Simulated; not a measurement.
Band structure of LuAl2 (P1, 6 atoms in the cell).

```
LuAl2
1.0
    0.00000     3.85616     3.85616
    3.85616     0.00000     3.85616
    3.85616     3.85616     0.00000
Lu Al
2 4
Direct
  0.50769   0.49509   0.50136
  0.74196   0.75657   0.75052
  0.11692   0.14057   0.11653
  0.62624   0.12274   0.13140
  0.12081   0.12433   0.63640
  0.13638   0.61070   0.11378
```

Computed with LDA (PW92), PAW files made with PBE (plane waves).

Settings: kpoints.mp_grid.grid = 4 4 4; hamiltonian.xc = lda; hamiltonian.pseudopotentials = {kind: paw} (the program's default PAW files); scf.occupations.method = fermi_dirac; scf.occupations.width = 0.05 eV; kpoints.band_path.npoints = 8.

The starting cell comes from a database of computed structures (which also holds hypothetical and non-ambient phases and stackings), without a prior relaxation at this level. Its atoms were displaced at random from the sites of space group no. 227. Spin-orbit coupling is off.

Levels in eV from the Fermi level, bands 28 to 35:
```csv
point,28,29,30,31,32,33,34,35
Γ,-2.55,-2.48,-2.47,-2.05,-2.03,-0.33,2.45,2.46
X,-3.88,0.01,0.26,0.74,0.82,0.83,0.87,1.06
W,-1.95,-1.50,-1.39,0.37,0.49,1.23,1.34,2.42
K,-1.86,-0.91,-0.74,-0.11,0.74,0.92,1.45,1.67
L,-1.85,-1.83,-0.82,-0.25,-0.18,1.93,1.97,2.09
U,-1.85,-0.95,-0.71,-0.09,0.74,0.90,1.48,1.60
```

Bands cross the Fermi level along this path, so the cell is metallic at this level.

Keys are those of the program.
